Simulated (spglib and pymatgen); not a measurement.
```cif
data_C6Al2Y6
_chemical_formula_sum 'Y6 Al2 C6'
_space_group_name_H-M_alt 'Pmma'
_space_group_IT_number 51
_space_group_name_Hall '-P 2a 2a'
_cell_length_a 7.05402
_cell_length_b 3.57786
_cell_length_c 9.96492
_cell_angle_alpha 90.000
_cell_angle_beta 90.000
_cell_angle_gamma 90.000
loop_
_atom_site_label
_atom_site_type_symbol
_atom_site_symmetry_multiplicity
_atom_site_Wyckoff_symbol
_atom_site_fract_x
_atom_site_fract_y
_atom_site_fract_z
_atom_site_occupancy
Y1 Y 4 j 0.50978 0.50000 0.19853 1
Y2 Y 2 e 0.25000 0.00000 0.54285 1
Al1 Al 2 e 0.75000 0.00000 0.00649 1
C1 C 4 j 0.00860 0.50000 0.43414 1
C2 C 2 e 0.75000 0.00000 0.20798 1
```

Q: How many optical modes are there at Γ, of which symmetry, and which show in IR and Raman spectra?

A: Point group mmm, 14 atoms in the primitive cell, 42 modes. Γ = 7Ag + 2B1g + 7B2g + 5B3g + 2Au + 7B1u + 5B2u + 7B3u. Acoustic: B1u + B2u + B3u. IR active: 6B1u + 4B2u + 6B3u. Raman active: 7Ag + 2B1g + 7B2g + 5B3g. Silent: 2Au. (Labels as in phonopy's character tables, standard setting.)

The structure is the DFT-relaxed one (GGA, GGA+U or r2SCAN) of Materials Project entry mp-1103810. By spglib and pymatgen, symprec 0.01 Å.
